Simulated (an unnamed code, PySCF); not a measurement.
Reaction (SMILES): CCC(O)CC -> [CH2]CC(O)CC + H atom (the C-H bond at the site shown breaks; other sites are not compared here)
Geometries: B3LYP-D3(BJ)/def2-TZVP minima from the unnamed code, one conformer each, not searched for the lowest.

Property: bond dissociation energy (enthalpy at 298 K, with B3LYP-D3(BJ) rigid-rotor harmonic-oscillator terms from PySCF), in kJ/mol. Cores are frozen in the correlated levels unless marked. UHF or UKS for open shells. No spin-orbit coupling. Non-relativistic. CBS(X,Y): correlation extrapolated as X^-3; Hartree-Fock from the larger set. [CCSD(T)-MP2]/basis is that difference in the basis named.

```tsv
level	program	bond dissociation energy (kJ/mol)
HF/cc-pVTZ	unnamed code	314.3
SVWN5/def2-TZVPD	unnamed code	455.8
BLYP-D3(BJ)/def2-TZVPD	unnamed code + dftd3	408.4
r2SCAN/def2-TZVPD	unnamed code	399.0
B97M-V/def2-TZVPD	unnamed code	414.8
B3LYP-D4/def2-TZVPD	unnamed code + dftd4	414.2
PBE0-D4/def2-TZVPD	unnamed code + dftd4	406.7
BHLYP-D4/def2-TZVPD	unnamed code + dftd4	408.8
r2SCANh-D4/def2-TZVPD	unnamed code + dftd4	399.6
r2SCANh/def2-TZVPD	unnamed code	399.2
B2GP-PLYP-D3(BJ)/def2-TZVPD	unnamed code + dftd3	413.6
RPA@PBE/cc-pVQZ	unnamed code	418.3
MP2/cc-pVDZ	unnamed code	404.5
MP2/cc-pVTZ	unnamed code	418.8
SCS-MP2/6-31G	unnamed code	379.6
SCS-MP2/cc-pVTZ	unnamed code	425.9
CCSD/6-31G	unnamed code	376.7
CCSD/6-31G*	unnamed code	390.4
CCSD(T)/STO-3G	unnamed code	491.6
CCSD(T) with core electrons/cc-pwCVTZ	unnamed code	420.6
RI-MP2/CBS(cc-pVTZ,cc-pVQZ)+[CCSD(T)-MP2]/cc-pVTZ	unnamed code	426.4
```
